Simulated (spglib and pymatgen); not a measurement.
GaNi2 in P6₃/mmc

Space group P6₃/mmc (No. 194); a = b = 3.994 Å, c = 4.964 Å, α = β = 90.00°, γ = 120.00°

```json
[
 {"atom": "Ga", "site": "2c", "symmetry": "-6m2", "x": "0.3333", "y": "0.6667", "z": "0.2500"},
 {"atom": "Ni", "site": "2a", "symmetry": "-3m.", "x": "0.0000", "y": "0.0000", "z": "0.0000"},
 {"atom": "Ni", "site": "2d", "symmetry": "-6m2", "x": "0.6667", "y": "0.3333", "z": "0.2500"}
]
```

Q: How many optical modes are there at Γ, of which symmetry, and which show in IR and Raman spectra?

A: Point group 6/mmm, 6 atoms in the primitive cell, 18 modes. Γ = 2B1g + 2E2g + 3A2u + B2u + 3E1u + E2u. Acoustic: A2u + E1u. IR active: 2A2u + 2E1u. Raman active: 2E2g. Silent: 2B1g + B2u + E2u. (Labels as in phonopy's character tables, standard setting.)

Structure: Materials Project mp-570904, relaxed with DFT. Analysis: spglib and pymatgen, 0.01 Å.
